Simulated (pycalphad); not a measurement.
Computed with pycalphad from the COST 507 light-alloy database (1999), at 1 atm. No gas phase is included, though pure Al would boil below 2777 °C. These are 1990s assessments: newer ones move some temperatures and phases. Diffusion is slow at the low end, where real alloys seldom reach equilibrium.

Molar enthalpy of Al-10.2Ta (at.%) in equilibrium (SER reference):

```json
[
 {"T (°C)": "2777", "H (kJ/mol)": "90.15", "phases": "liquid"},
 {"T (°C)": "2627", "H (kJ/mol)": "85.23", "phases": "liquid"},
 {"T (°C)": "2477", "H (kJ/mol)": "80.33", "phases": "liquid"},
 {"T (°C)": "2327", "H (kJ/mol)": "75.43", "phases": "liquid"},
 {"T (°C)": "2177", "H (kJ/mol)": "70.55", "phases": "liquid"},
 {"T (°C)": "2027", "H (kJ/mol)": "65.67", "phases": "liquid"},
 {"T (°C)": "1877", "H (kJ/mol)": "60.82", "phases": "liquid"},
 {"T (°C)": "1727", "H (kJ/mol)": "55.98", "phases": "liquid"},
 {"T (°C)": "1627", "H (kJ/mol)": "52.76", "phases": "liquid"},
 {"T (°C)": "1577", "H (kJ/mol)": "51.15", "phases": "liquid"},
 {"T (°C)": "1427", "H (kJ/mol)": "39.31", "phases": "liquid + AL3M_D022"},
 {"T (°C)": "1277", "H (kJ/mol)": "31.84", "phases": "liquid + AL3M_D022"},
 {"T (°C)": "1127", "H (kJ/mol)": "26.24", "phases": "liquid + AL3M_D022"},
 {"T (°C)": "977", "H (kJ/mol)": "21.19", "phases": "liquid + AL3M_D022"},
 {"T (°C)": "827", "H (kJ/mol)": "16.35", "phases": "liquid + AL3M_D022"},
 {"T (°C)": "677", "H (kJ/mol)": "11.57", "phases": "liquid + AL3M_D022"},
 {"T (°C)": "627", "H (kJ/mol)": "3.61", "phases": "fcc + AL3M_D022"},
 {"T (°C)": "577", "H (kJ/mol)": "2.01", "phases": "fcc + AL3M_D022"},
 {"T (°C)": "527", "H (kJ/mol)": "0.46", "phases": "fcc + AL3M_D022"},
 {"T (°C)": "377", "H (kJ/mol)": "-3.96", "phases": "fcc + AL3M_D022"},
 {"T (°C)": "227", "H (kJ/mol)": "-8.11", "phases": "fcc + AL3M_D022"}
]
```

Cooling from 1577 °C to 627 °C, across the freezing range, releases 47.5 kJ/mol, or 1110 J/g. The slope is 32 J/(mol K) in the liquid and 32 J/(mol K) just below the solidus, where it includes any heat of precipitation. Liquidus 1530 °C, solidus 661 °C. Changes were sought between steps of 50 K, so a narrower field can be missed.

Database names, with the compositions (at.%) that they take in these runs: AL3M_D022: Al 75 Ta 25.
